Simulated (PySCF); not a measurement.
Gas-phase reaction: 2 SnH₃F + 2 SnF₃ = SnF₂ + 3 SnH₂F₂

Computed with PySCF and rigid-rotor harmonic-oscillator thermochemistry at 1 bar. † marks an energy on the PBE0/def2-TZVP geometry and frequencies; other levels use their own. CCSD(T) freezes the core. Open shells (unrestricted): SnF₃ (multiplicity 2); the rest are closed-shell singlets. Sn: scalar-relativistic def2 core potential, no spin-orbit coupling. SnH₃F, SnF₃, SnH₂F₂: computed as isolated molecules; such fragments, hydroxides, amides, oligomers or adducts are transient or little studied in the gas. CCSD(T) isn't extrapolated to the basis-set limit.

PBE0/def2-TZVP gives ΔH°(298 K) = -226 kJ.

**Question.** What do CCSD(T)/def2-SVP†, PBE/def2-TZVP†, M06-2X/def2-TZVP† give?

**Answer.** CCSD(T)/def2-SVP†: -240 kJ; PBE/def2-TZVP†: -218 kJ; M06-2X/def2-TZVP†: -224 kJ. For scale, ΔH°(298 K) is -226 kJ at this level, -239 kJ at ωB97M-V/def2-TZVP†, and runs from -259 to -194 kJ over the 17 levels computed († marks an energy on the PBE0/def2-TZVP geometry).
